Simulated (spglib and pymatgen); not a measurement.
## TmAlPt structure problem

The cell below is in an arbitrary setting: basis, origin, orientation and order of atoms are not standard.

```yaml
crystal:
  lattice:
    - [0.00000, 0.00000, -7.67801]
    - [0.00000, -4.35429, 7.67801]
    - [-6.79682, 4.35429, 0.00000]
  atoms:
    - { symbol: Al, position: [0.32403, 0.09445, 0.61850] }
    - { symbol: Al, position: [0.11105, 0.38147, 0.40552] }
    - { symbol: Al, position: [0.45067, 0.59445, 0.11850] }
    - { symbol: Al, position: [0.23769, 0.88147, 0.90552] }
    - { symbol: Pt, position: [0.91841, 0.50763, 0.53168] }
    - { symbol: Pt, position: [0.68265, 0.00763, 0.03168] }
    - { symbol: Pt, position: [0.87907, 0.96829, 0.49234] }
    - { symbol: Pt, position: [0.64331, 0.46829, 0.99234] }
    - { symbol: Tm, position: [0.74018, 0.76638, 0.79043] }
    - { symbol: Tm, position: [0.82154, 0.20954, 0.73359] }
    - { symbol: Tm, position: [0.18334, 0.70954, 0.23359] }
    - { symbol: Tm, position: [0.37838, 0.26638, 0.29043] }
```

Q: Determine the space group and list the independent atoms.

A: Orthorhombic, point group mmm, Pearson symbol oP12; the primitive cell holds 12 atoms. Sites, in one of the equivalent choices of origin:

Space group Pnma (No. 62); a = 6.7968 Å, b = 4.3543 Å, c = 7.6780 Å, α = β = γ = 90.00°

```tsv
atom	site	symmetry	x	y	z
Tm	4c	.m.	0.0284	0.2500	0.6809
Al	4c	.m.	0.1435	0.2500	0.0633
Pt	4c	.m.	0.2697	0.2500	0.3821
```

Structure: Materials Project mp-1095579, relaxed with DFT. (spglib and pymatgen; tolerance 0.01 Å.)
